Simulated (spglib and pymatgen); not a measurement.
## Nd₂CdRh₂ in P4/mbm

Space group P4/mbm (No. 127); a = b = 7.584 Å, c = 3.905 Å, α = β = γ = 90.00°

| atom | site | symmetry | x | y | z |
|---|---|---|---|---|---|
| Nd | 4h | m.2m | 0.1689 | 0.3311 | 0.5000 |
| Cd | 2a | 4/m.. | 0.0000 | 0.0000 | 0.0000 |
| Rh | 4g | m.2m | 0.3666 | 0.1334 | 0.0000 |

Task: Expand the sites to the full conventional cell.

Result: 10 atoms, in fractional coordinates:

```tsv
atom	x	y	z
Nd	0.1689	0.3311	0.5000
Nd	0.3311	0.8311	0.5000
Nd	0.6689	0.1689	0.5000
Nd	0.8311	0.6689	0.5000
Cd	0.0000	0.0000	0.0000
Cd	0.5000	0.5000	0.0000
Rh	0.1334	0.6334	0.0000
Rh	0.3666	0.1334	0.0000
Rh	0.6334	0.8666	0.0000
Rh	0.8666	0.3666	0.0000
```

The structure is the DFT-relaxed one (GGA, GGA+U or r2SCAN) of Materials Project entry mp-1205619. Analysis: spglib and pymatgen, 0.01 Å.
